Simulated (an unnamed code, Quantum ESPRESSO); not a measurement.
# PHC (I4mm): modes at Γ and the response to a field, part 2 of 4

Wanted: the vibrations of PHC (I4mm) at Γ, by two programs.

Quantum ESPRESSO 7.5; DFT LDA, scalar-relativistic, plane waves, PseudoDojo norm-conserving pseudopotentials.

So far. Step 2 (A first look): A gap of 4.4 eV opens on this mesh, so the crystal is taken as an insulator; the start stands at 6.0 GPa. The relaxed cell has a = 3.922, c = 4.949 Å (conventional setting).

The structure was built from a prototype and need not be the compound's stable phase.

## 5. Ground state

Perturbation theory inherits every error of the wavefunctions, so the threshold is set near the limit of the arithmetic. With a gap, occupations are fixed, which also allows the response to an electric field.

Contents of scf.in:

```
&CONTROL
  calculation = 'scf'
  prefix      = 'x'
  outdir      = './tmp'
  pseudo_dir  = './pseudo'
  tprnfor     = .true.
  tstress     = .true.
/
&SYSTEM
  ibrav       = 0
  nat         = 3
  ntyp        = 3
  ecutwfc     = 74.0
  occupations = 'fixed'
  nbnd        = 7
/
&ELECTRONS
  conv_thr         = 1.0d-12
  mixing_beta      = 0.7
  electron_maxstep = 100
/
ATOMIC_SPECIES
 H       1.0080  H.upf
 C      12.0110  C.upf
 P      30.9738  P.upf
CELL_PARAMETERS angstrom
    -1.960929884    1.960929884    2.474280449
     1.960929884   -1.960929884    2.474280449
     1.960929884    1.960929884   -2.474280449
ATOMIC_POSITIONS crystal
 H      0.243117018   0.243117018   0.000000000
 C      1.022496622   1.022496622   0.000000000
 P      0.706686360   0.706686360   0.000000000
K_POINTS automatic
 8 8 8 0 0 0
```

Run with:

```console
$ OMP_NUM_THREADS=1 mpirun -n 4 pw.x -nk 4 -in scf.in > scf.out
```

Output:

```text
[banners, grids, parts of the stress and lines that vanish by symmetry left out]
[banner, memory and clock lines left out]
Program PWSCF v.7.5

[...]
kinetic-energy cutoff     =      74.0000  Ry
     charge density cutoff     =     296.0000  Ry
     scf convergence threshold =      1.0E-12
[...]
Exchange-correlation= SLA  PW   NOGX NOGC
                           (   1   4   0   0   0   0   0)
[...]
8 Sym. Ops. (no inversion) found
[...]
number of k points=    59
[...]
End of self-consistent calculation
[...]
highest occupied, lowest unoccupied level (ev):     3.3674    3.8782
!    total energy              =     -26.91708821 Ry
[...]
convergence has been achieved in  11 iterations
[...]
atom    1 type  1   force =    -0.00000000    0.00000000    0.00000402
     atom    2 type  2   force =    -0.00000000   -0.00000000   -0.00024845
     atom    3 type  3   force =     0.00000000   -0.00000000    0.00024443
     Total force =     0.000349     Total SCF correction =     0.000000
[...]
total   stress  (Ry/bohr**3)                   (kbar)     P=       -0.09
[...]
XML data file, charge density, pseudopotentials, collected wavefunctions
```

This step gave:

| Quantity | Value |
| --- | --- |
| pressure | -0.009000 GPa |
| gap on the k-mesh | 0.5108 eV |

The cell stands at -0.0090 GPa, close enough for phonons.

## 6. Zone-centre response

At q = 0 one unit cell holds all displacements; symmetry groups them into irreducible representations that are solved one by one. The response to a field gives ε∞ and the Born charges, which polar modes need.

Contents of ph.in:

```
phonons
&INPUTPH
  prefix = 'x'
  outdir = './tmp'
  fildyn = 'g.dyn'
  tr2_ph = 1.0d-18
  epsil  = .true.
/
0.000000000000 0.000000000000 0.000000000000
```

Run with:

```console
$ OMP_NUM_THREADS=1 mpirun -n 4 ph.x -nk 4 -in ph.in > ph.out
```

Output:

```text
[banners, grids, parts of the stress and lines that vanish by symmetry left out]
[banner, memory and clock lines left out]
Program PHONON v.7.5

     ./tmp/x.save/

     IMPORTANT: XC functional enforced from input :
     Exchange-correlation= PW
                           (   1   4   0   0   0   0   0)
     Any further DFT definition will be discarded
     Please, verify this is what you really want

     G-vector sticks info

     Reading collected, re-writing distributed wavefunctions in ./tmp/

     Number and degeneracy of irreps per q-point
       N         xq(1)         xq(2)         xq(3)   N irreps
       1   0.000000000   0.000000000   0.000000000       6
        1   1   1   2   2   2

     Calculation of q =    0.0000000   0.0000000   0.0000000

     phonons

     bravais-lattice index     =            0
     lattice parameter (alat)  =       7.0232  a.u.
     unit-cell volume          =     256.8205 (a.u.)^3
     number of atoms/cell      =            3
     number of atomic types    =            3
     kinetic-energy cut-off    =      74.0000  Ry
     charge density cut-off    =     296.0000  Ry
     convergence threshold     =      1.0E-18
     beta                      =       0.7000
     number of iterations used =            4
     Exchange-correlation= PW
                           (   1   4   0   0   0   0   0)

     celldm(1)=    7.02321  celldm(2)=    0.00000  celldm(3)=    0.00000
     celldm(4)=    0.00000  celldm(5)=    0.00000  celldm(6)=    0.00000

     crystal axes: (cart. coord. in units of alat)
               a(1) = ( -0.5276  0.5276  0.6658 )
               a(2) = (  0.5276 -0.5276  0.6658 )
               a(3) = (  0.5276  0.5276 -0.6658 )

     reciprocal axes: (cart. coord. in units 2 pi/alat)
               b(1) = (  0.0000  0.9476  0.7510 )
               b(2) = (  0.9476  0.0000  0.7510 )
               b(3) = (  0.9476  0.9476  0.0000 )

     Atoms inside the unit cell:

     Cartesian axes

     site n.  atom      mass           positions (alat units)
        1  H       1.0080   tau(    1) = (   -0.00000   -0.00000    0.32371  )
        2  C      12.0110   tau(    2) = (   -0.00000   -0.00000    1.36146  )
        3  P      30.9738   tau(    3) = (    0.00000    0.00000    0.94095  )

     Computing dynamical matrix for
                    q = (   0.0000000   0.0000000   0.0000000 )

      9 Sym.Ops. (with q -> -q+G )

     G cutoff =  369.8314  (  22177 G-vectors)     FFT grid: ( 40, 40, 40)
     number of k points=    59
                       cart. coord. in units 2pi/alat
        k(    1) = (   0.0000000   0.0000000   0.0000000), wk =   0.0039062
        k(    2) = (   0.1184554   0.1184554   0.0000000), wk =   0.0156250
        k(    3) = (   0.2369109   0.2369109   0.0000000), wk =   0.0156250
        [... further k-points left out ...]

     PseudoPot. # 1 for H  read from file:
     ./pseudo/H.upf
     Pseudo is Norm-conserving, Zval =  1.0
     Using radial grid of 1180 points,  3 beta functions with:
                l(1) =   0
                l(2) =   0
                l(3) =   1

     PseudoPot. # 2 for C  read from file:
     ./pseudo/C.upf
     Pseudo is Norm-conserving + core correction, Zval =  4.0
     Using radial grid of 1234 points,  4 beta functions with:
                l(1) =   0
                l(2) =   0
                l(3) =   1
                l(4) =   1

     PseudoPot. # 3 for P  read from file:
     ./pseudo/P.upf
     Pseudo is Norm-conserving + core correction, Zval =  5.0
     Using radial grid of 1298 points,  6 beta functions with:
                l(1) =   0
                l(2) =   0
                l(3) =   1
                l(4) =   1
                l(5) =   2
                l(6) =   2

     Mode symmetry, C_4v (4mm)  point group:

     Electric field:
     Dielectric constant
     Born effective charges as d Force / d E

     Atomic displacements:
     There are    6 irreducible representations

     Representation     1      1 modes -  To be done

     Representation     2      1 modes -  To be done

     Representation     3      1 modes -  To be done

     Representation     4      2 modes -  To be done

     Representation     5      2 modes -  To be done

     Representation     6      2 modes -  To be done

     Alpha used in Ewald sum =   2.8000

     Electric Fields Calculation

      iter #   1   av.it.:   7.9
      thresh= 1.000E-02 alpha_mix =  0.700 |ddv_scf|^2 =  2.439E-06

      iter #   2   av.it.:  13.5
      thresh= 1.562E-04 alpha_mix =  0.700 |ddv_scf|^2 =  7.154E-06

      iter #   3   av.it.:  12.0
      thresh= 2.675E-04 alpha_mix =  0.700 |ddv_scf|^2 =  1.480E-08

      iter #   4   av.it.:  13.0
      thresh= 1.216E-05 alpha_mix =  0.700 |ddv_scf|^2 =  5.464E-11

      iter #   5   av.it.:  13.3
      thresh= 7.392E-07 alpha_mix =  0.700 |ddv_scf|^2 =  5.268E-12

      iter #   6   av.it.:  13.1
      thresh= 2.295E-07 alpha_mix =  0.700 |ddv_scf|^2 =  1.499E-13

      iter #   7   av.it.:  13.2
      thresh= 3.871E-08 alpha_mix =  0.700 |ddv_scf|^2 =  3.957E-15

      iter #   8   av.it.:  13.1
      thresh= 6.290E-09 alpha_mix =  0.700 |ddv_scf|^2 =  2.686E-16

      iter #   9   av.it.:  13.3
      thresh= 1.639E-09 alpha_mix =  0.700 |ddv_scf|^2 =  1.082E-17

      iter #  10   av.it.:  13.4
      thresh= 3.289E-10 alpha_mix =  0.700 |ddv_scf|^2 =  6.640E-18

      iter #  11   av.it.:  12.6
      thresh= 2.577E-10 alpha_mix =  0.700 |ddv_scf|^2 =  1.602E-19

     End of electric fields calculation

          Dielectric constant in cartesian axis

          (       7.363292316      -0.000000000       0.000000000 )
          (       0.000000000       7.363292316       0.000000000 )
          (      -0.000000000      -0.000000000      25.408179867 )

          Effective charges (d Force / dE) in cartesian axis without acoustic sum rule applied (asr)

           atom    1  H     Mean Z*:        0.52679
      Ex  (        0.44169       -0.00000       -0.00000 )
      Ey  (       -0.00000        0.44169       -0.00000 )
      Ez  (        0.00000       -0.00000        0.69699 )
           atom    2  C     Mean Z*:       -1.95656
      Ex  (       -1.12852       -0.00000       -0.00000 )
      Ey  (       -0.00000       -1.12852        0.00000 )
      Ez  (       -0.00000        0.00000       -3.61264 )
           atom    3  P     Mean Z*:        1.41229
      Ex  (        0.70015        0.00000        0.00000 )
      Ey  (        0.00000        0.70015        0.00000 )
      Ez  (        0.00000       -0.00000        2.83658 )

          Effective charges Sum: Mean:       -0.01749
              0.01331       -0.00000       -0.00000
              0.00000        0.01331        0.00000
             -0.00000        0.00000       -0.07908

          Effective charges (d Force / dE) in cartesian axis with asr applied:
           atom    1  H     Mean Z*:        0.53262
      E*x (        0.43725       -0.00000       -0.00000 )
      E*y (        0.00000        0.43725       -0.00000 )
      E*z (        0.00000       -0.00000        0.72335 )
           atom    2  C     Mean Z*:       -1.95073
      E*x (       -1.13296       -0.00000       -0.00000 )
      E*y (       -0.00000       -1.13296        0.00000 )
      E*z (       -0.00000        0.00000       -3.58628 )
           atom    3  P     Mean Z*:        1.41812
      E*x (        0.69571        0.00000        0.00000 )
      E*y (        0.00000        0.69571       -0.00000 )
      E*z (        0.00000       -0.00000        2.86294 )

     Representation #   1 mode #   1

     Self-consistent Calculation

      iter #   1   av.it.:   7.2
      thresh= 1.000E-02 alpha_mix =  0.700 |ddv_scf|^2 =  2.400E-06

      iter #   2   av.it.:  11.8
      thresh= 1.549E-04 alpha_mix =  0.700 |ddv_scf|^2 =  5.607E-06

      iter #   3   av.it.:  10.8
      thresh= 2.368E-04 alpha_mix =  0.700 |ddv_scf|^2 =  7.520E-08

[...]
End of self-consistent calculation

     Convergence has been achieved

     Representation #   2 mode #   2

     Self-consistent Calculation

[...]
End of self-consistent calculation

     Convergence has been achieved

     Representation #   3 mode #   3

     Self-consistent Calculation

[...]
End of self-consistent calculation

     Convergence has been achieved

     Representation #   4 modes #   4   5

     Self-consistent Calculation

[...]
End of self-consistent calculation

     Convergence has been achieved

     Representation #   5 modes #   6   7

     Self-consistent Calculation

[...]
End of self-consistent calculation

     Convergence has been achieved

     Representation #   6 modes #   8   9

     Self-consistent Calculation

[...]
iter #   2   av.it.:  12.3
      thresh= 4.839E-05 alpha_mix =  0.700 |ddv_scf|^2 =  3.704E-09

      iter #   3   av.it.:  12.5
      thresh= 6.086E-06 alpha_mix =  0.700 |ddv_scf|^2 =  6.527E-11

      iter #   4   av.it.:  12.3
      thresh= 8.079E-07 alpha_mix =  0.700 |ddv_scf|^2 =  2.613E-12

      iter #   5   av.it.:  12.3
      thresh= 1.617E-07 alpha_mix =  0.700 |ddv_scf|^2 =  5.199E-14

      iter #   6   av.it.:  12.0
      thresh= 2.280E-08 alpha_mix =  0.700 |ddv_scf|^2 =  7.738E-16

      iter #   7   av.it.:  11.8
      thresh= 2.782E-09 alpha_mix =  0.700 |ddv_scf|^2 =  8.472E-18

      iter #   8   av.it.:  12.3
      thresh= 2.911E-10 alpha_mix =  0.700 |ddv_scf|^2 =  1.092E-19

     End of self-consistent calculation

     Convergence has been achieved

     Number of q in the star =    1
     List of q in the star:
          1   0.000000000   0.000000000   0.000000000

          Dielectric constant in cartesian axis

          (       7.363292316      -0.000000000       0.000000000 )
          (       0.000000000       7.363292316       0.000000000 )
          (      -0.000000000      -0.000000000      25.408179867 )

          Effective charges (d Force / dE) in cartesian axis without acoustic sum rule applied (asr)

           atom    1  H     Mean Z*:        0.52679
      Ex  (        0.44169       -0.00000       -0.00000 )
      Ey  (       -0.00000        0.44169       -0.00000 )
      Ez  (        0.00000       -0.00000        0.69699 )
           atom    2  C     Mean Z*:       -1.95656
      Ex  (       -1.12852       -0.00000       -0.00000 )
      Ey  (       -0.00000       -1.12852        0.00000 )
      Ez  (       -0.00000        0.00000       -3.61264 )
           atom    3  P     Mean Z*:        1.41229
      Ex  (        0.70015        0.00000        0.00000 )
      Ey  (        0.00000        0.70015        0.00000 )
      Ez  (        0.00000       -0.00000        2.83658 )

          Effective charges Sum: Mean:       -0.01749
              0.01331       -0.00000       -0.00000
              0.00000        0.01331        0.00000
             -0.00000        0.00000       -0.07908

          Effective charges (d Force / dE) in cartesian axis with asr applied:
           atom    1  H     Mean Z*:        0.53262
      E*x (        0.43725       -0.00000       -0.00000 )
      E*y (        0.00000        0.43725       -0.00000 )
      E*z (        0.00000       -0.00000        0.72335 )
           atom    2  C     Mean Z*:       -1.95073
      E*x (       -1.13296       -0.00000       -0.00000 )
      E*y (       -0.00000       -1.13296        0.00000 )
      E*z (       -0.00000        0.00000       -3.58628 )
           atom    3  P     Mean Z*:        1.41812
      E*x (        0.69571        0.00000        0.00000 )
      E*y (        0.00000        0.69571       -0.00000 )
      E*z (        0.00000       -0.00000        2.86294 )

     Diagonalizing the dynamical matrix

     q = (    0.000000000   0.000000000   0.000000000 )

 **************************************************************************
     freq (    1) =      -0.034114 [THz] =      -1.137918 [cm-1]
     freq (    2) =      -0.030806 [THz] =      -1.027577 [cm-1]
     freq (    3) =      -0.030806 [THz] =      -1.027577 [cm-1]
     freq (    4) =       5.828850 [THz] =     194.429504 [cm-1]
     freq (    5) =       5.828850 [THz] =     194.429504 [cm-1]
     freq (    6) =      18.705142 [THz] =     623.936372 [cm-1]
     freq (    7) =      18.705142 [THz] =     623.936372 [cm-1]
     freq (    8) =      34.337250 [THz] =    1145.367360 [cm-1]
     freq (    9) =      92.500913 [THz] =    3085.498349 [cm-1]
 **************************************************************************

     Mode symmetry, C_4v (4mm)  point group:

     freq (   1-   1) =         -1.1  [cm-1]   --> A_1  G_1 D_1    I+R
     freq (   2-   3) =         -1.0  [cm-1]   --> E    G_5 D_5    I+R
     freq (   4-   5) =        194.4  [cm-1]   --> E    G_5 D_5    I+R
     freq (   6-   7) =        623.9  [cm-1]   --> E    G_5 D_5    I+R
     freq (   8-   8) =       1145.4  [cm-1]   --> A_1  G_1 D_1    I+R
     freq (   9-   9) =       3085.5  [cm-1]   --> A_1  G_1 D_1    I+R
```

Numbers from this step:

```
miss of the charge sum rule                                       : 0.07907 e
largest acoustic frequency at the zone centre before the sum rule : -1.14 cm⁻¹
highest optical zone-centre mode (no LO-TO term)                  : 3086 cm⁻¹
lowest optical zone-centre mode                                   : 194.4 cm⁻¹
mean high-frequency dielectric constant                           : 13.38
largest Born charge in size (third of the trace)                  : 1.957 e
```

Born charge (rows field, columns displacement), before the sum rule (e), principal values of the symmetric part by kind of site:

| atom | atoms with these values | low | middle | high | mean |
| --- | --- | --- | --- | --- | --- |
| H1 | 1 | 0.44 | 0.44 | 0.70 | 0.53 |
| C2 | 1 | -3.61 | -1.13 | -1.13 | -1.96 |
| P3 | 1 | 0.70 | 0.70 | 2.84 | 1.41 |

In full for P3:

```
0.70 0.00 0.00
0.00 0.70 0.00
0.00 0.00 2.84
```

High-frequency dielectric tensor:

```
 7.36  0.00  0.00
 0.00  7.36  0.00
 0.00  0.00 25.41
```

The acoustic modes at Γ come out as far as 1.1 cm⁻¹ from zero, where they should vanish, a small numerical error; the Born charges miss their sum rule by 0.079 e, too much: mesh or cutoff is short for the field response.

## 7. Zone-centre analysis

A rigid shift of the crystal must cost nothing, but grids and finite bases break this; the acoustic sum rule is imposed before the matrix is diagonalised again. With Born charges the intensities follow, and the static dielectric tensor.

Contents of dynmat.in:

```
&INPUT
  fildyn = 'g.dyn'
  asr    = 'crystal'
  fileig = 'dynmat.eig'
  lperm  = .true.
/
```

Run with:

```console
$ dynmat.x -in dynmat.in > dynmat.out
```

Output:

```text
[banner, memory and clock lines left out]
Program DYNMAT v.7.5

     Reading Dynamical Matrix from file g.dyn
     ...Force constants read
     ...epsilon and Z* read
     Acoustic Sum Rule: || Z*(ASR) - Z*(orig)|| =    4.693328E-02
     Acoustic Sum Rule: ||dyn(ASR) - dyn(orig)||=    7.558428E-06
     A direction for q was not specified:TO-LO splitting will be absent

     Polarizability (A^3 units)
     multiply by 0.195081 for Clausius-Mossotti correction
        19.271036    0.000000   -0.000000
        -0.000000   19.271036   -0.000000
         0.000000    0.000000   73.919425

     IR activities are in (D/A)^2/amu units

# mode   [cm-1]    [THz]      IR
    1     -0.00   -0.0000    0.0000
    2      0.00    0.0000    0.0000
    3      0.00    0.0000    0.0000
    4    194.44    5.8290    1.9175
    5    194.44    5.8290    1.9175
    6    623.93   18.7049    5.2844
    7    623.93   18.7049    5.2844
    8   1145.37   34.3373   18.5681
    9   3085.50   92.5009   24.2174

Electronic dielectric permittivity tensor (relative, adimensional)
         7.363292    0.000000   -0.000000
        -0.000000    7.363292   -0.000000
         0.000000    0.000000   25.408180

 ... with zone-center polar mode contributions
        10.966655    0.000000   -0.000000
         0.000000   10.966655   -0.000000
        -0.000000   -0.000000   26.343966

[end of the log left out, with the tail of the file of modes that dynmat.x writes under the same name]
```

Numbers from this step:

| Property | Result |
| --- | --- |
| mean static dielectric constant | 16.09 |

Unit eigenvectors of the mass-weighted matrix after the sum rule; no LO-TO term. The modes at Γ (shares of kinetic energy by element, %):

| mode | frequency (cm⁻¹) | symmetry | H % | C % | P % |
| --- | --- | --- | --- | --- | --- |
| 1 | 0.0 | acoustic | 2 | 27 | 70 |
| 2 | 0.0 | acoustic | 2 | 27 | 70 |
| 3 | 0.0 | acoustic | 2 | 27 | 70 |
| 4 | 194.4 | E | 1 | 69 | 29 |
| 5 | 194.4 | E | 1 | 69 | 29 |
| 6 | 623.9 | E | 96 | 3 | 0 |
| 7 | 623.9 | E | 96 | 3 | 0 |
| 8 | 1145.4 | A1 | 8 | 63 | 30 |
| 9 | 3085.5 | A1 | 90 | 10 | 0 |

Displacements in mode 5 (194.4 cm⁻¹), the largest set to 1:
```
H1  -0.15  0.49  0.00
C2  -0.31  1.00  0.00
P3   0.13 -0.40  0.00
```

Displacements in mode 9 (3085.5 cm⁻¹), the largest set to 1:
```
H1   0.00  0.00  1.00
C2   0.00  0.00 -0.10
P3   0.00  0.00  0.01
```

Degenerate modes summed, no LO-TO term. Infrared lines, with heights relative to the strongest:

| position (cm⁻¹) | lines merged | label | IR intensity, relative |
| --- | --- | --- | --- |
| 194 | 2 | E | 16 |
| 624 | 2 | E | 44 |
| 1145 | 1 | A1 | 77 |
| 3086 | 1 | A1 | 100 |

Static dielectric tensor (ions relaxed, fixed cell):

```
10.97  0.00  0.00
 0.00 10.97  0.00
 0.00  0.00 26.34
```

The rule moves no optical mode by more than 0.1 cm⁻¹.

[end of part 2 of 4]

[Host names and launcher messages were left out of these logs when they were recorded.]

[Logs are printed without paths, hosts, clocks, repeated set-up lines and the standing remarks that a program may print on its own settings, such as how far it seeks lower states.]

[Hosts, paths, dates, database ids (printed as entryN), source tags and the programs' standing remarks are cut or masked in the printed files.]
